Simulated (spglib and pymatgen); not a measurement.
The cell below is in an arbitrary setting: basis, origin, orientation and order of atoms are not standard.

```cif
data_Be4O16P4Rb4
_chemical_formula_sum 'Be4 O16 P4 Rb4'
_space_group_name_H-M_alt 'P 1'
_space_group_IT_number 1
_cell_length_a 5.06247
_cell_length_b 10.02250
_cell_length_c 13.29744
_cell_angle_alpha 111.661
_cell_angle_beta 112.378
_cell_angle_gamma 120.339
loop_
_space_group_symop_operation_xyz
  'x, y, z'
loop_
_atom_site_label
_atom_site_type_symbol
_atom_site_fract_x
_atom_site_fract_y
_atom_site_fract_z
_atom_site_occupancy
Be1 Be 0.24836 0.87603 0.84107 1
Be2 Be 0.11992 0.06181 0.52685 1
Be3 Be 0.89300 0.52067 0.34107 1
Be4 Be 0.76456 0.70645 0.02685 1
O1 O 0.16685 0.00591 0.40571 1
O2 O 0.56002 0.28743 0.16924 1
O3 O 0.30663 0.59332 0.97512 1
O4 O 0.03820 0.76561 0.66924 1
O5 O 0.68101 0.52007 0.90571 1
O6 O 0.78479 0.07148 0.47512 1
O7 O 0.94656 0.87886 0.53169 1
O8 O 0.59708 0.29505 0.69868 1
O9 O 0.29401 0.57657 0.46221 1
O10 O 0.05564 0.68340 0.83623 1
O11 O 0.07586 0.70362 0.33623 1
O12 O 0.12015 0.98916 0.89280 1
O13 O 0.77985 0.06241 0.96221 1
O14 O 0.11890 0.81687 0.19868 1
O15 O 0.64199 0.51100 0.39280 1
O16 O 0.96678 0.89908 0.03169 1
P1 P 0.10426 0.05781 0.01421 1
P2 P 0.28326 0.89731 0.35371 1
P3 P 0.91062 0.52467 0.85371 1
P4 P 0.73162 0.68517 0.51421 1
Rb1 Rb 0.16729 0.49861 0.14183 1
Rb2 Rb 0.16829 0.49961 0.64183 1
Rb3 Rb 0.83681 0.08387 0.72609 1
Rb4 Rb 0.83581 0.08287 0.22609 1
```

Problem. Find the space group, the conventional cell and the occupied Wyckoff positions.

Solution. Orthorhombic, point group mm2, Pearson symbol oP28; the primitive cell holds 28 atoms. Sites, in one of the equivalent choices of origin:

Space group Pna2₁ (No. 33); a = 8.650 Å, b = 8.739 Å, c = 5.062 Å, α = β = γ = 90.00°

```tsv
atom	site	symmetry	x	y	z
Rb	4a	1	0.0005	0.7079	0.0052
Be	4a	1	0.3223	0.4071	0.0008
P	4a	1	0.1863	0.0803	0.9999
O	4a	1	0.2609	0.4588	0.2939
O	4a	1	0.0101	0.0977	0.9961
O	4a	1	0.2429	0.0283	0.2769
O	4a	1	0.2391	0.7353	0.4287
```

The structure is the DFT-relaxed one (GGA, GGA+U or r2SCAN) of Materials Project entry mp-1209324. By spglib and pymatgen, symprec 0.01 Å.
